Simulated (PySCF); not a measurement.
Gas-phase reaction: BF3 + Cl → BClF + F2

Method: PySCF energies plus ideal-gas RRHO corrections (1 bar). Table values come from the NASA 1993 polynomials. After a fit of one offset per element over all species, the range-separated, M06-2X, PBE0/def2-QZVP and CCSD(T)/def2-TZVPP enthalpies, where run, lie to one side of the table for BClF (+50 kJ/mol): a fault of the table's entry, another state or a shared error of the levels is possible; this was not checked at source. † marks an energy on the PBE0/def2-TZVP geometry and frequencies. Open shells (unrestricted): Cl (multiplicity 2), BClF (multiplicity 2); the rest are closed-shell singlets. Spin-orbit splitting is ignored; it lowers the true energy and changes the entropy of Cl. B3LYP is the form with VWN-RPA correlation. For this reaction the table lies outside the span of B3LYP, CCSD(T), M06-2X, MP2, PBE0, r2SCAN, ωB97M-V, ωB97X-V in their largest bases here; which side is off was not settled. The table's entry may be an old estimate for BClF (not checked at source).

B3LYP/def2-TZVP† gives ΔH°(298 K) = 741.1 kJ.

Problem. What does HF/def2-TZVP† give, and where does the table lie?

Solution. HF/def2-TZVP†: 846.5 kJ. Table: 700.5 kJ.
